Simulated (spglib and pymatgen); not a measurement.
In$_{3}$Pt$_{2}$: trigonal, a = 4.5723 Å, b = 4.5723 Å, c = 5.5764 Å, α = 90.00°, β = 90.00°, γ = 120.00°.

**Question.** Give the spacings of the planes (2 -1 2) and (001) and the angle between them.

**Answer.** d(2 -1 2) = 1.768 Å, d(001) = 5.576 Å, angle between normals 50.7°; both lie in the zone [-1 -2 0].

**Question.** Give the spacings of the planes (-1 3 -2) and (322) and the angle between them.

**Answer.** d(-1 3 -2) = 1.319 Å, d(322) = 0.864 Å, angle between normals 71.0°; both lie in the zone [10 -4 -11].

**Question.** Give the spacings of the planes (-1 3 -1) and (3 2 -1) and the angle between them.

**Answer.** d(-1 3 -1) = 1.445 Å, d(3 2 -1) = 0.897 Å, angle between normals 54.6°; both lie in the zone [-1 -4 -11].

Coordinates from mp-1069815 of the Materials Project (computed, not measured). (spglib and pymatgen; tolerance 0.01 Å.)
